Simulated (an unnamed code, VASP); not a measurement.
# CeSnO3 in two plane-wave programs

One calculation is typed for both programs; each brings its own data sets. How far apart do they land? The cell is generated by rule, not measured, and may not be a known phase. The cell is taken from a series of runs on this material, whose earlier steps may have relaxed, scaled, displaced or heated it; both programs get it as it stands.

Calculated with the unnamed code; plane waves, with VASP 6.6.1 beside it; PBEsol.

The structure was built from a prototype and need not be the compound's stable phase.

## 1. Starting point

The structure is cubic, space group Pm-3m (No. 221). The conventional cell has a = 4.366 Å, b = 4.366 Å, c = 4.366 Å, α = 90.00°, β = 90.00°, γ = 90.00°. Sn has 12 O at 3.09 Å nearest. Ce has 6 O at 2.18 Å nearest. Nearest to O lie 2 Ce at 2.18 Å. Farther neighbours and most contacts between anions are not listed.

## 2. VASP: relaxation of cell and atoms, PBEsol

The relaxed volume is the usual yardstick between codes: in a stiff, nearly cubic crystal its relative difference is about their pressure difference at one cell divided by the bulk modulus.

Lines of VASP's logs that name or quote its potential files are left out.

The input, INCAR:

```
SYSTEM = CeSnO3
PREC = Accurate
ENCUT = 600
EDIFF = 1E-07
NELM = 200
ISMEAR = 0
SIGMA = 0.01
LREAL = .FALSE.
ALGO = Normal
GGA = PS
NBANDS = 28
LASPH = .TRUE.
LORBIT = 11
LWAVE = .FALSE.
LCHARG = .FALSE.
ISIF = 3
IBRION = 2
NSW = 80
EDIFFG = -0.005
GGA_COMPAT = .FALSE.
NELMIN = 4
EFERMI = MIDGAP
LMAXMIX = 6
KPAR = 2
```

The input, POSCAR:

```
CeSnO3
1.0
    4.3663790000      0.0000000000      0.0000000000
    0.0000000000      4.3663790000      0.0000000000
    0.0000000000      0.0000000000      4.3663790000
Sn Ce O
1 1 3
Direct
    0.0000000000      0.0000000000      0.0000000000
    0.5000000000      0.5000000000      0.5000000000
    0.5000000000      0.5000000000      0.0000000000
    0.5000000000      0.0000000000      0.5000000000
    0.0000000000      0.5000000000      0.5000000000
```

The input, KPOINTS:

```
Automatic mesh
0
Gamma
8 8 8
0 0 0
```

The projector-augmented-wave data sets are Sn_d, Ce and O (PBE family, release 64).

Run with:

```sh
$ mpirun -np 2 vasp_std
```

Numbers of over 12 decimals in the logs are rounded to 6 here.

Output:

```text
[banner, memory and clock lines left out]
running    2 mpi-ranks, on    1 nodes
 distrk:  each k-point on    1 cores,    2 groups
 distr:  one band on    1 cores,    1 groups

 POSCAR found type information on POSCAR SnCeO
 POSCAR found :  3 types and       5 ions
|                                                                             |
|               ----> ADVICE to this user running VASP <----                  |
|                                                                             |
|     You enforced a specific xc type in the INCAR file but a different       |
|     [... a line on the potential file left out ...]
|     I HOPE YOU KNOW WHAT YOU ARE DOING!                                     |
|                                                                             |

 LDA part: xc-table for (Slater+PW92), standard interpolation
 POSCAR, INCAR and KPOINTS ok, starting setup
 FFT: planning ... GRIDC
 FFT: planning ... GRID_SOFT
 FFT: planning ... GRID
 WAVECAR not read
 entering main loop
       N       E                     dE             d eps       ncg     rms          rms(c)
DAV:   1     0.521686131811E+03    0.52169E+03   -0.22672E+04  1968   0.234E+03
DAV:   2     0.994115368382E+02   -0.42227E+03   -0.39450E+03  2108   0.499E+02
DAV:   3    -0.349565536529E+02   -0.13437E+03   -0.12635E+03  2692   0.222E+02
DAV:   4    -0.450244052477E+02   -0.10068E+02   -0.10028E+02  2376   0.679E+01
DAV:   5    -0.457310870234E+02   -0.70668E+00   -0.70625E+00  3516   0.158E+01    0.484E+01
DAV:   6    -0.415827929052E+02    0.41483E+01   -0.88153E+01  2848   0.532E+01    0.294E+01
DAV:   7    -0.385716233604E+02    0.30112E+01   -0.11991E+02  3052   0.142E+02    0.310E+01
DAV:   8    -0.410723555934E+02   -0.25007E+01   -0.27817E+01  2892   0.356E+01    0.213E+01
DAV:   9    -0.390480494474E+02    0.20243E+01   -0.38737E+00  2852   0.125E+01    0.898E+00
DAV:  10    -0.376238673303E+02    0.14242E+01   -0.20285E+00  2852   0.119E+01    0.510E+00
DAV:  11    -0.373770114577E+02    0.24686E+00   -0.45759E-01  3488   0.465E+00    0.351E+00
DAV:  12    -0.372221684976E+02    0.15484E+00   -0.14351E-01  2936   0.308E+00    0.258E+00
DAV:  13    -0.370052961711E+02    0.21687E+00   -0.90509E-01  3068   0.754E+00    0.803E-01
DAV:  14    -0.370128829309E+02   -0.75868E-02   -0.17029E-01  3368   0.280E+00    0.786E-01
[...]
DAV:  19    -0.370103765865E+02    0.22521E-04   -0.11489E-04  3428   0.693E-02    0.454E-02
DAV:  20    -0.370103522189E+02    0.24368E-04   -0.13930E-04  3012   0.101E-01    0.302E-02
DAV:  21    -0.370103540173E+02   -0.17983E-05   -0.18207E-05  3508   0.297E-02    0.204E-02
DAV:  22    -0.370103535191E+02    0.49814E-06   -0.24811E-06  3124   0.132E-02    0.138E-02
DAV:  23    -0.370103531046E+02    0.41455E-06   -0.62744E-07  2564   0.710E-03    0.640E-03
DAV:  24    -0.370103529841E+02    0.12044E-06   -0.13952E-07  2196   0.318E-03    0.542E-03
DAV:  25    -0.370103528947E+02    0.89450E-07   -0.14464E-06  2804   0.102E-02    0.722E-04
DAV:  26    -0.370103528868E+02    0.78480E-08   -0.48678E-08  1772   0.199E-03
   1 F= -.37010353E+02 E0= -.37010353E+02  d E =-.370104E+02
 curvature:   0.00 expect dE= 0.000E+00 dE for cont linesearch  0.000E+00
 trial: gam= 0.00000 g(F)=  0.000E+00 g(S)=  0.444E-04 ort = 0.000E+00 (trialstep = 0.100E+01)
 search vector abs. value=  0.444E-04
 bond charge predicted
       N       E                     dE             d eps       ncg     rms          rms(c)
DAV:   1    -0.370108458755E+02   -0.49298E-03   -0.11943E-02  2800   0.108E+00    0.326E-01
DAV:   2    -0.370104045720E+02    0.44130E-03   -0.18295E-03  3072   0.392E-01    0.461E-02
DAV:   3    -0.370103758283E+02    0.28744E-04   -0.31826E-04  2892   0.156E-01    0.646E-02
DAV:   4    -0.370103584260E+02    0.17402E-04   -0.89081E-05  3256   0.818E-02    0.158E-02
DAV:   5    -0.370103548432E+02    0.35828E-05   -0.17643E-05  3180   0.345E-02    0.139E-02
DAV:   6    -0.370103551890E+02   -0.34584E-06   -0.26216E-06  3232   0.978E-03    0.738E-03
DAV:   7    -0.370103560700E+02   -0.88097E-06   -0.21881E-06  3416   0.821E-03    0.337E-03
DAV:   8    -0.370103559198E+02    0.15025E-06   -0.59788E-07  2800   0.459E-03    0.402E-04
DAV:   9    -0.370103559486E+02   -0.28833E-07   -0.18169E-08  1244   0.123E-03
   2 F= -.37010356E+02 E0= -.37010356E+02  d E =-.306175E-05
 trial-energy change:   -0.000003  1 .order   -0.000003   -0.000044    0.000039
 step:   0.5351(harm=  0.5351)  dis= 0.00000  next Energy=   -37.010365 (dE=-0.119E-04)
 bond charge predicted
       N       E                     dE             d eps       ncg     rms          rms(c)
DAV:   1    -0.370104712733E+02   -0.11535E-03   -0.25812E-03  2792   0.504E-01    0.152E-01
DAV:   2    -0.370103770875E+02    0.94186E-04   -0.39630E-04  3080   0.184E-01    0.215E-02
DAV:   3    -0.370103708357E+02    0.62518E-05   -0.73014E-05  2900   0.744E-02    0.310E-02
DAV:   4    -0.370103667385E+02    0.40973E-05   -0.20544E-05  3264   0.392E-02    0.746E-03
DAV:   5    -0.370103654100E+02    0.13285E-05   -0.38322E-06  3120   0.161E-02    0.658E-03
DAV:   6    -0.370103652024E+02    0.20758E-06   -0.54122E-07  2616   0.468E-03    0.345E-03
DAV:   7    -0.370103648576E+02    0.34474E-06   -0.31515E-07  2312   0.373E-03    0.849E-04
DAV:   8    -0.370103649024E+02   -0.44782E-07   -0.57397E-08  1452   0.235E-03
   3 F= -.37010365E+02 E0= -.37010365E+02  d E =-.120156E-04
 curvature:  -0.27 expect dE=-0.285E-08 dE for cont linesearch -0.285E-08
 trial: gam= 0.00000 g(F)=  0.214E-67 g(S)=  0.106E-07 ort =-0.688E-06 (trialstep = 0.907E+00)
 search vector abs. value=  0.107E-07
 reached required accuracy - stopping structural energy minimisation
```

From OUTCAR (step 2):

```text
ion  position               nearest neighbor table
   1  0.000  0.000  0.000-
   2  0.500  0.500  0.500-   3 2.18   4 2.18   5 2.18   3 2.18   4 2.18   5 2.18
   3  0.500  0.500  0.000-   2 2.18   2 2.18
   4  0.500  0.000  0.500-   2 2.18   2 2.18
   5  0.000  0.500  0.500-   2 2.18   2 2.18

  LATTYP: Found a simple cubic cell.
 ALAT       =     4.3663790000

 Subroutine GETGRP returns: Found 48 space group operations
 (whereof 48 operations were pure point group operations)

The static configuration has the point symmetry O_h .

 Found     35 irreducible k-points:

   k-points           NKPTS =     35   k-points in BZ     NKDIM =     35   number of bands    NBANDS=     28

   dimension x,y,z NGX =    36 NGY =   36 NGZ =   36
   dimension x,y,z NGXF=    72 NGYF=   72 NGZF=   72

   ENCUT  =  600.0 eV  44.10 Ry    6.64 a.u.   8.72  8.72  8.72*2*pi/ulx,y,z

   NELECT =      44.0000    total number of electrons

 k-points in reciprocal lattice and weights: Automatic mesh
   0.00000000  0.00000000  0.00000000       0.002
   0.12500000  0.00000000  0.00000000       0.012
   0.25000000  0.00000000  0.00000000       0.012
   0.37500000  0.00000000  0.00000000       0.012
   0.50000000  0.00000000  0.00000000       0.006
   0.12500000  0.12500000  0.00000000       0.023
   0.25000000  0.12500000  0.00000000       0.047
   0.37500000  0.12500000  0.00000000       0.047
   0.50000000  0.12500000  0.00000000       0.023
[...]
0.50000000  0.50000000  0.37500000       0.012
   0.50000000  0.50000000  0.50000000       0.002

 average (electrostatic) potential at core
       1-102.3839       2 -77.1513       3 -69.0814       4 -69.0814       5 -69.0814

 E-fermi :   5.0639

 k-point     1 :       0.0000    0.0000    0.0000
  band No.  band energies     occupation
    ...
     18       2.9792      2.00000
     19       2.9792      2.00000
     20       4.4670      2.00000
     21       4.4670      2.00000
     22       4.4670      2.00000
     23       7.1055      0.00000
     24       7.6159      0.00000
     25       7.6159      0.00000
     26       7.6159      0.00000
     27       8.5175      0.00000
    ...

 k-point     2 :       0.1250    0.0000    0.0000
  band No.  band energies     occupation
    ...
     18       2.9336      2.00000
     19       2.9369      2.00000
     20       4.0787      2.00000
     21       4.4576      2.00000
     22       4.4576      2.00000
     23       7.1013      0.00000
     24       7.5519      0.00000
     25       7.5519      0.00000
     26       7.6145      0.00000
     27       8.2616      0.00000
    ...

 k-point     3 :       0.2500    0.0000    0.0000
  band No.  band energies     occupation
    ...
     18       2.8630      2.00000
     19       2.8748      2.00000
     20       3.1588      2.00000
     21       4.4479      2.00000
     22       4.4479      2.00000
     23       7.0915      0.00000
     24       7.2486      0.00000
     25       7.4430      0.00000
     26       7.4430      0.00000
     27       7.6115      0.00000
    ...

  Total        0.0006065      0.0006065      0.0006065     -0.0000000     -0.0000000     -0.0000000
  in kB        0.0116801      0.0116801      0.0116801     -0.0000000     -0.0000000     -0.0000000
  external PRESSURE =       0.0116801 kB  Pullay stress =       0.0000000 kB

  energy-cutoff  :      600.00
  volume of cell :       83.20
      direct lattice vectors                 reciprocal lattice vectors
     4.365496115  0.000000000 -0.000000000     0.229069039 -0.000000000 -0.000000000
     0.000000000  4.365496115 -0.000000000    -0.000000000  0.229069039  0.000000000
     0.000000000 -0.000000000  4.365496115     0.000000000  0.000000000  0.229069039

 POSITION                                       TOTAL-FORCE (eV/Angst)
 -----------------------------------------------------------------------------------
      0.00000      0.00000      0.00000        -0.000000      0.000000      0.000000
      2.18275      2.18275      2.18275        -0.000000      0.000000      0.000000
      2.18275      2.18275     -0.00000        -0.000000      0.000000      0.000000
      2.18275     -0.00000      2.18275         0.000000     -0.000000      0.000000
      0.00000      2.18275      2.18275         0.000000     -0.000000      0.000000
 -----------------------------------------------------------------------------------
    total drift:                                0.000000      0.000000      0.000000

  FREE ENERGIE OF THE ION-ELECTRON SYSTEM (eV)
  ---------------------------------------------------
  free  energy   TOTEN  =       -37.0103649024 eV

  energy  without entropy=      -37.0103649024  energy(sigma->0) =      -37.01036490

 reached required accuracy - stopping structural energy minimisation

 total charge
# of ion       s       p       d       f       tot
--------------------------------------------------
    1        1.445   0.359   9.962   0.000  11.766
    2        2.053   5.795   1.092   1.092  10.031
    3        1.578   3.371   0.000   0.000   4.948
    4        1.578   3.371   0.000   0.000   4.948
    5        1.578   3.371   0.000   0.000   4.948
--------------------------------------------------
tot          8.232  16.266  11.054   1.092  36.643

[... 3 further parts left out ...]
```

CONTCAR:

```
CeSnO3
   1.00000000000000
     4.3654961148622871    0.0000000000000000   -0.0000000000000000
     0.0000000000000000    4.3654961148622871   -0.0000000000000000
     0.0000000000000000   -0.0000000000000000    4.3654961148622871
  Sn              Ce              O
     1     1     3
Direct
     0.0000000000000000    0.0000000000000000    0.0000000000000000
     0.5000000000000000    0.5000000000000000    0.5000000000000000
     0.5000000000000000    0.5000000000000000    0.0000000000000000
     0.5000000000000000    0.0000000000000000    0.5000000000000000
     0.0000000000000000    0.5000000000000000    0.5000000000000000
```

This run has no spin polarisation, so a moment on Ce, if there is one, isn't seen. Without U or exact exchange, f electrons of an open shell come out too delocalised. The PAW data sets were made with PBE, which is usual practice but a small mismatch for other functionals. The run keeps the 48 symmetry operations of its start, so it cannot find a distortion of lower symmetry.

[end of part 1 of 2]

[Lines on the potential files, build, host, timing and source positions are cut from VASP's logs without a mark.]

[Logs are printed without paths, hosts, clocks, repeated set-up lines and the standing remarks that a program may print on its own settings, such as how far it seeks lower states.]

[Hosts, paths, dates, database ids (printed as entryN), source tags and the programs' standing remarks are cut or masked in the printed files.]

[VASP runs that did not converge can be left out without a line of their own.]
